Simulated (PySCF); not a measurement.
Gas-phase reaction: 2 AlF₃.NH₃ + 3 AlH = 3 AlH₃ + 2 N + 2 AlF₃

Energies from PySCF, thermal terms from the rigid-rotor harmonic-oscillator model, ideal gas at 1 bar. † marks an energy on the PBE0/def2-TZVP geometry and frequencies; other levels use their own. CCSD(T) freezes the core. 6-31G* has spherical d functions here. Open shells (unrestricted): N (multiplicity 4); the rest are closed-shell singlets. B3LYP is the form with VWN-RPA correlation. Adducts (AlF₃.NH₃) have no counterpoise correction, and HF, PBE, BLYP, B3LYP and PBE0 lack dispersion. AlF₃.NH₃, AlH₃: computed as isolated molecules; such fragments, hydroxides, amides, oligomers or adducts are transient or little studied in the gas. CCSD(T) isn't extrapolated to the basis-set limit; its ΔH°(298 K) is 913.0 kJ in def2-SVP and 948.0 kJ in def2-TZVPP. The harmonic model lacks anharmonicity and excited electronic states, which grow with temperature; levels with a mode under 35 cm⁻¹ are left out. Soft modes under 120 cm⁻¹ make the harmonic entropy rough for AlF₃.NH₃.

ΔH° and ΔS° at 298 K: B3LYP/6-31G* 967 kJ, 227 J/K; B3LYP/def2-TZVP† 988 kJ, 219 J/K; CCSD(T)/def2-SVP† 913 kJ, 219 J/K; HF/6-31G* 435 kJ, 230 J/K.

### Question
With the heat capacities included, give log10 K (1 bar) at 600, 1000, 1200, 1400, 1800 K from B3LYP/6-31G*, B3LYP/def2-TZVP†, CCSD(T)/def2-SVP†, HF/6-31G*.

### Answer
| T (K) | B3LYP/6-31G* | B3LYP/def2-TZVP† | CCSD(T)/def2-SVP† | HF/6-31G* |
|---|---|---|---|---|
| 600 | -72.3 | -74.5 | -68.0 | -25.8 |
| 1000 | -38.5 | -40.0 | -36.1 | -10.5 |
| 1200 | -30.1 | -31.4 | -28.1 | -6.7 |
| 1400 | -24.0 | -25.2 | -22.4 | -3.9 |
| 1800 | -15.9 | -16.9 | -14.8 | -0.2 |
